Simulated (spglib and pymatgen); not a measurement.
An unreduced description of a crystal follows.

```cif
data_Sb4V5
_chemical_formula_sum 'Sb4 V5'
_space_group_name_H-M_alt 'P 1'
_space_group_IT_number 1
_cell_length_a 15.68617
_cell_length_b 7.18445
_cell_length_c 9.86001
_cell_angle_alpha 133.330
_cell_angle_beta 108.318
_cell_angle_gamma 117.259
loop_
_space_group_symop_operation_xyz
  'x, y, z'
loop_
_atom_site_label
_atom_site_type_symbol
_atom_site_fract_x
_atom_site_fract_y
_atom_site_fract_z
_atom_site_occupancy
Sb1 Sb 0.71601 0.16526 0.23814 1
Sb2 Sb 0.49293 0.94218 0.66210 1
Sb3 Sb 0.36305 0.81230 0.10826 1
Sb4 Sb 0.13997 0.58922 0.53222 1
V1 V 0.42799 0.87724 0.88518 1
V2 V 0.03963 0.48888 0.17852 1
V3 V 0.81635 0.26560 0.59184 1
V4 V 0.74629 0.19554 0.81512 1
V5 V 0.10969 0.55894 0.95524 1
```

Reduce this cell to its standard setting and name the space group.

Tetragonal, point group 4/m, Pearson symbol tI18; the primitive cell holds 9 atoms. Sites, in one of the equivalent choices of origin:

Space group I4/m (No. 87); a = b = 9.8600 Å, c = 3.4678 Å, α = β = γ = 90.00°

```csv
atom,site,symmetry,x,y,z
V,2a,4/m..,0.0000,0.0000,0.0000
V,8h,m..,0.3884,0.3183,0.0000
Sb,8h,m..,0.2880,0.0649,0.0000
```

Structure: Materials Project mp-30536, relaxed with DFT. Worked out with spglib and pymatgen to 0.01 Å.
